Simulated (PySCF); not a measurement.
Computed with PySCF with TPSSh-D3(BJ)/def2-TZVP // CAM-B3LYP-D3(BJ)/def2-TZVP.

```python
import json, numpy as np
from pyscf import gto, dft
from fastk import lowrank_exchange
atoms = """
C     -1.520641    -0.262936     0.587622
C     -0.167558     0.174298     0.163287
O      0.042114     1.475849     0.394602
C      0.749677    -0.635143    -0.390356
C      2.013806    -0.115566    -0.759925
N      3.014409     0.379460    -1.032297
H     -1.652181    -0.070119     1.652906
H     -1.671469    -1.320824     0.391907
H     -2.277324     0.314584     0.055452
H      0.930063     1.738867     0.110508
H      0.539107    -1.678468    -0.558953
"""
def scf(charge, spin, dm0=None):
    mol = gto.M(atom=atoms, basis='def2-tzvp', ecp={}, charge=charge, spin=spin, verbose=4, max_memory=5040)
    mf = dft.KS(mol, xc='tpssh').density_fit(auxbasis="def2-universal-jkfit")
    mf.disp = 'd3bj'
    mf.grids.level = 3
    mf.conv_tol = 1e-8
    mf.max_cycle = 60
    mf.kernel(dm0)
    if not mf.converged:
        mf = mf.newton().run(mf.mo_coeff, mf.mo_occ).undo_soscf()
    return mf
mf = scf(0, 0)
lowrank_exchange(mf)  # same exchange matrices as the stock routine, built faster for response steps
e, occ = np.ravel(mf.mo_energy), np.ravel(mf.mo_occ)
ev = 27.211386245988
occupied, empty = np.sort(e[occ > 0]) * ev, np.sort(e[occ == 0]) * ev
print("highest occupied levels (eV):", np.round(occupied[-6:], 3))
print("lowest empty levels (eV):", np.round(empty[:6], 3))
res = dict(converged=bool(mf.converged), energy=mf.e_tot, dispersion=float(mf.get_dispersion()) if mf.do_disp() else 0.0, nlc=bool(mf.do_nlc()), nao=mf.mol.nao, cycles=mf.cycles,
           occupied=occupied[-8:].tolist(), empty=empty[:8].tolist(), dipole=mf.dip_moment().tolist(), s2=float(mf.spin_square()[0]),
           mulliken=mf.mulliken_pop(verbose=3)[1].tolist(), meta_lowdin=mf.mulliken_meta(verbose=3)[1].tolist())
mf.grids = dft.gen_grid.Grids(mf.mol).set(level=2).build()  # coarser grid for the response steps
for singlet, n in ((True, 6), (False, 3)):
    td = mf.TDA(); td.singlet = singlet; td.nstates = n; td.conv_tol = 1e-4; td.kernel(); td.analyze(verbose=3)
    res["singlets" if singlet else "triplets"] = dict(e=(td.e * ev).tolist(), converged=np.ravel(td.converged).tolist(), f=td.oscillator_strength().tolist() if singlet else None)
dm = mf.make_rdm1()
res["vertical"] = []
for charge, spin in [(1, 1)]:
    ion = scf(charge, spin, np.array([dm / 2, dm / 2]) if dm.ndim == 2 else dm.sum(0))
    res["vertical"].append(dict(charge=charge, spin=spin, energy=ion.e_tot, converged=bool(ion.converged), s2=float(ion.spin_square()[0]), homo=float(np.ravel(ion.mo_energy)[np.ravel(ion.mo_occ) > 0].max() * ev)))
json.dump(res, open("result.json", "w"))
```

Output (fastk is a local helper that only speeds up exchange builds; the second block of atomic charges is the meta-Löwdin one):

```
nuclear repulsion = 206.247827685062
number of shells = 86
number of NR pGTOs = 316
number of NR cGTOs = 216
basis = def2-tzvp
ecp = {}

******** <class 'pyscf.df.df_jk.DFRKS'> ********
method = DFRKS
initial guess = minao
damping factor = 0
level_shift factor = 0
DIIS = <class 'pyscf.scf.diis.CDIIS'>
diis_start_cycle = 1
diis_space = 8
diis_damp = 0
SCF conv_tol = 1e-08
SCF conv_tol_grad = None
SCF max_cycles = 60
direct_scf = False
XC library pyscf.dft.libxc version 7.1.2
    S. Lehtola, C. Steigemann, M. J. T. Oliveira, and M. A. L. Marques,  SoftwareX 7, 1–5 (2018)
XC functionals = tpssh
    V. N. Staroverov, G. E. Scuseria, J. Tao, and J. P. Perdew,  J. Chem. Phys. 119, 12129 (2003)
radial grids:
    Treutler-Ahlrichs [JCP 102, 346 (1995); DOI:10.1063/1.469408] (M4) radial grids

becke partition: Becke, JCP 88, 2547 (1988); DOI:10.1063/1.454033
grids dens level: 3
symmetrized grids: False
small_rho_cutoff = 0
Initial guess from minao.
tot grids = 133496
******** <class 'pyscf.df.df.DF'> ********
auxbasis = def2-universal-jkfit
Calc dispersion correction with DFTD3.
Parameters: xc=tpssh, version=d3bj, atm=False
init E= -286.238178733847
  HOMO = -0.287121058415778  LUMO = -0.0954599047480009  gap/eV = 5.21537
cycle= 1 E= -285.408807633092  delta_E= 0.829  |g|= 0.742  |ddm|= 2.71
  HOMO = -0.188859226587901  LUMO = -0.0241281255409653  gap/eV = 4.48256
cycle= 2 E= -285.123505198618  delta_E= 0.285  |g|= 1.39  |ddm|= 2.24
  HOMO = -0.224289294730681  LUMO = -0.0311052746951006  gap/eV = 5.25680
cycle= 3 E= -285.490432764379  delta_E= -0.367  |g|= 0.337  |ddm|= 1.77
  HOMO = -0.24603849849251  LUMO = -0.047656356556562  gap/eV = 5.39825
cycle= 4 E= -285.515242696863  delta_E= -0.0248  |g|= 0.0947  |ddm|= 0.265
  HOMO = -0.24785640798196  LUMO = -0.0504218210986771  gap/eV = 5.37247
cycle= 5 E= -285.516750678675  delta_E= -0.00151  |g|= 0.0404  |ddm|= 0.107
  HOMO = -0.245286009456272  LUMO = -0.0479805836864564  gap/eV = 5.36895
cycle= 6 E= -285.517075622298  delta_E= -0.000325  |g|= 0.00936  |ddm|= 0.0375
  HOMO = -0.245095137318071  LUMO = -0.0473665593395793  gap/eV = 5.38047
cycle= 7 E= -285.517092117129  delta_E= -1.65e-05  |g|= 0.00401  |ddm|= 0.00918
  HOMO = -0.245180506816922  LUMO = -0.0475375924303165  gap/eV = 5.37814
cycle= 8 E= -285.517096179094  delta_E= -4.06e-06  |g|= 0.000778  |ddm|= 0.00386
  HOMO = -0.245211834863898  LUMO = -0.047562601266776  gap/eV = 5.37831
cycle= 9 E= -285.51709633089  delta_E= -1.52e-07  |g|= 0.000158  |ddm|= 0.00102
  HOMO = -0.245206709371175  LUMO = -0.047554747699234  gap/eV = 5.37838
cycle= 10 E= -285.517096337341  delta_E= -6.45e-09  |g|= 4e-05  |ddm|= 0.000254
  HOMO = -0.245206490924819  LUMO = -0.0475546292952203  gap/eV = 5.37838
Extra cycle  E= -285.517096336467  delta_E= 8.73e-10  |g|= 7.34e-05  |ddm|= 0.000132
converged SCF energy = -285.517096336467
highest occupied levels (eV): [-10.471 -10.334  -9.548  -9.415  -8.967  -6.672]
lowest empty levels (eV): [-1.294  0.056  0.752  1.438  1.952  2.666]
Calc dispersion correction with DFTD3.
Parameters: xc=tpssh, version=d3bj, atm=False
Dipole moment(X, Y, Z, Debye): -3.67979, -1.12345,  1.16956
 ** Mulliken atomic charges  **
charge of    0C =     -0.33268
charge of    1C =      0.18216
charge of    2O =     -0.35856
charge of    3C =     -0.12516
charge of    4C =     -0.27786
charge of    5N =      0.01225
charge of    6H =      0.14130
charge of    7H =      0.13325
charge of    8H =      0.14126
charge of    9H =      0.33239
charge of   10H =      0.15166
 ** Mulliken atomic charges  **
charge of    0C =     -0.33415
charge of    1C =      0.29036
charge of    2O =     -0.43414
charge of    3C =     -0.27446
charge of    4C =      0.09078
charge of    5N =     -0.24752
charge of    6H =      0.13692
charge of    7H =      0.12637
charge of    8H =      0.13692
charge of    9H =      0.35949
charge of   10H =      0.14943
tot grids = 93896

******** <class 'pyscf.tdscf.rks.TDA'> for <class 'pyscf.df.df_jk.DFRKS'> ********
nstates = 6 singlet
deg_eia_thresh = 1.000e-03
wfnsym = None
conv_tol = 0.0001
eigh lindep = 1e-12
eigh level_shift = 0
eigh max_cycle = 100

Excitation energies (eV)
[6.03710351 6.29103641 6.88181104 6.98311587 7.62464954 7.72254604]

** Singlet excitation energies and oscillator strengths **
Excited State   1:      6.03710 eV    205.37 nm  f=0.0001
Excited State   2:      6.29104 eV    197.08 nm  f=0.4784
Excited State   3:      6.88181 eV    180.16 nm  f=0.0006
Excited State   4:      6.98312 eV    177.55 nm  f=0.0000
Excited State   5:      7.62465 eV    162.61 nm  f=0.0006
Excited State   6:      7.72255 eV    160.55 nm  f=0.0128

******** <class 'pyscf.tdscf.rks.TDA'> for <class 'pyscf.df.df_jk.DFRKS'> ********
nstates = 3 triplet
deg_eia_thresh = 1.000e-03
wfnsym = None
conv_tol = 0.0001
eigh lindep = 1e-12
eigh level_shift = 0
eigh max_cycle = 100

Excitation energies (eV)
[3.79952474 5.72840123 6.49106069]

** Triplet excitation energies and oscillator strengths **
Excited State   1:      3.79952 eV    326.32 nm  f=0.0000
Excited State   2:      5.72840 eV    216.44 nm  f=0.0000
Excited State   3:      6.49106 eV    191.01 nm  f=0.0000

nuclear repulsion = 206.247827685062
number of shells = 86
number of NR pGTOs = 316
number of NR cGTOs = 216
basis = def2-tzvp
ecp = {}

******** <class 'pyscf.df.df_jk.DFUKS'> ********
method = DFUKS
initial guess = minao
damping factor = 0
level_shift factor = 0
DIIS = <class 'pyscf.scf.diis.CDIIS'>
diis_start_cycle = 1
diis_space = 8
diis_damp = 0
SCF conv_tol = 1e-08
SCF conv_tol_grad = None
SCF max_cycles = 60
direct_scf = False
number electrons alpha = 22  beta = 21
XC library pyscf.dft.libxc version 7.1.2
    S. Lehtola, C. Steigemann, M. J. T. Oliveira, and M. A. L. Marques,  SoftwareX 7, 1–5 (2018)
XC functionals = tpssh
    V. N. Staroverov, G. E. Scuseria, J. Tao, and J. P. Perdew,  J. Chem. Phys. 119, 12129 (2003)
radial grids:
    Treutler-Ahlrichs [JCP 102, 346 (1995); DOI:10.1063/1.469408] (M4) radial grids

becke partition: Becke, JCP 88, 2547 (1988); DOI:10.1063/1.454033
grids dens level: 3
symmetrized grids: False
small_rho_cutoff = 0
tot grids = 133496
******** <class 'pyscf.df.df.DF'> ********
auxbasis = def2-universal-jkfit
Calc dispersion correction with DFTD3.
Parameters: xc=tpssh, version=d3bj, atm=False
init E= -285.517096336467
  alpha nocc = 22  HOMO = -0.245208939166364  LUMO = -0.0475578954844273
  beta  nocc = 21  HOMO = -0.329498964813875  LUMO = -0.245208939166364

WARN: HOMO -0.245208939166364 >= LUMO -0.245208939166364

cycle= 1 E= -285.137428901914  delta_E= 0.38  |g|= 0.24  |ddm|= 0.485
  alpha nocc = 22  HOMO = -0.571827955687098  LUMO = -0.331290904575194
  beta  nocc = 21  HOMO = -0.604655594990661  LUMO = -0.511408173077534
  HOMO = -0.571827955687  LUMO = -0.511408173078  gap/eV = 1.64411
cycle= 2 E= -285.125275188161  delta_E= 0.0122  |g|= 0.309  |ddm|= 0.652
  alpha nocc = 22  HOMO = -0.521397687899501  LUMO = -0.277049096528724
  beta  nocc = 21  HOMO = -0.582816881667031  LUMO = -0.451063277547252
  HOMO = -0.5213976879  LUMO = -0.451063277547  gap/eV = 1.91390
cycle= 3 E= -285.165883931425  delta_E= -0.0406  |g|= 0.141  |ddm|= 0.265
  alpha nocc = 22  HOMO = -0.515692736788843  LUMO = -0.271451913284768
  beta  nocc = 21  HOMO = -0.562807803698152  LUMO = -0.444229114899372
  HOMO = -0.515692736789  LUMO = -0.444229114899  gap/eV = 1.94462
cycle= 4 E= -285.174649345691  delta_E= -0.00877  |g|= 0.0399  |ddm|= 0.118
  alpha nocc = 22  HOMO = -0.513900262322789  LUMO = -0.268086807623671
  beta  nocc = 21  HOMO = -0.557641143618042  LUMO = -0.439442132243837
  HOMO = -0.513900262323  LUMO = -0.439442132244  gap/eV = 2.02611
cycle= 5 E= -285.175267490191  delta_E= -0.000618  |g|= 0.0194  |ddm|= 0.0312
  alpha nocc = 22  HOMO = -0.514722574880956  LUMO = -0.267512627143567
  beta  nocc = 21  HOMO = -0.559748075818921  LUMO = -0.437927424309851
  HOMO = -0.514722574881  LUMO = -0.43792742431  gap/eV = 2.08970
cycle= 6 E= -285.175468851923  delta_E= -0.000201  |g|= 0.00612  |ddm|= 0.0163
  alpha nocc = 22  HOMO = -0.514953820588548  LUMO = -0.267566667720995
  beta  nocc = 21  HOMO = -0.55887452443481  LUMO = -0.437602372562253
  HOMO = -0.514953820589  LUMO = -0.437602372562  gap/eV = 2.10484
cycle= 7 E= -285.175487582923  delta_E= -1.87e-05  |g|= 0.00482  |ddm|= 0.00789
  alpha nocc = 22  HOMO = -0.515416621701288  LUMO = -0.267749893218923
  beta  nocc = 21  HOMO = -0.558727494512836  LUMO = -0.437480320071067
  HOMO = -0.515416621701  LUMO = -0.437480320071  gap/eV = 2.12075
cycle= 8 E= -285.17550178487  delta_E= -1.42e-05  |g|= 0.00206  |ddm|= 0.00509
  alpha nocc = 22  HOMO = -0.5155289126849  LUMO = -0.267697054369822
  beta  nocc = 21  HOMO = -0.558914223492367  LUMO = -0.437428447233248
  HOMO = -0.515528912685  LUMO = -0.437428447233  gap/eV = 2.12522
cycle= 9 E= -285.175504810082  delta_E= -3.03e-06  |g|= 0.000895  |ddm|= 0.00213
  alpha nocc = 22  HOMO = -0.515541580213174  LUMO = -0.267711457441429
  beta  nocc = 21  HOMO = -0.558856615549997  LUMO = -0.437374007625614
  HOMO = -0.515541580213  LUMO = -0.437374007626  gap/eV = 2.12705
cycle= 10 E= -285.175505772259  delta_E= -9.62e-07  |g|= 0.000292  |ddm|= 0.00134
  alpha nocc = 22  HOMO = -0.515514419987301  LUMO = -0.267665246680899
  beta  nocc = 21  HOMO = -0.558816090945475  LUMO = -0.437345835043004
  HOMO = -0.515514419987  LUMO = -0.437345835043  gap/eV = 2.12708
cycle= 11 E= -285.175505952132  delta_E= -1.8e-07  |g|= 0.000195  |ddm|= 0.000741
  alpha nocc = 22  HOMO = -0.515556473415344  LUMO = -0.26770593386804
  beta  nocc = 21  HOMO = -0.558865136929419  LUMO = -0.437382709994235
  HOMO = -0.515556473415  LUMO = -0.437382709994  gap/eV = 2.12722
cycle= 12 E= -285.175505986878  delta_E= -3.47e-08  |g|= 7.47e-05  |ddm|= 0.000293
  alpha nocc = 22  HOMO = -0.515546631785789  LUMO = -0.267691708297281
  beta  nocc = 21  HOMO = -0.558853041543851  LUMO = -0.437372667037664
  HOMO = -0.515546631786  LUMO = -0.437372667038  gap/eV = 2.12722
cycle= 13 E= -285.175505991676  delta_E= -4.8e-09  |g|= 5.13e-05  |ddm|= 0.00012
  alpha nocc = 22  HOMO = -0.515547682725803  LUMO = -0.267690116905943
  beta  nocc = 21  HOMO = -0.558868153216508  LUMO = -0.437370747141252
  HOMO = -0.515547682726  LUMO = -0.437370747141  gap/eV = 2.12730
Extra cycle  E= -285.175505984386  delta_E= 7.29e-09  |g|= 0.000137  |ddm|= 0.000132
converged SCF energy = -285.175505984386  <S^2> = 0.76211862  2S+1 = 2.0120821
```

Cost: around 15 core-minutes (rough).
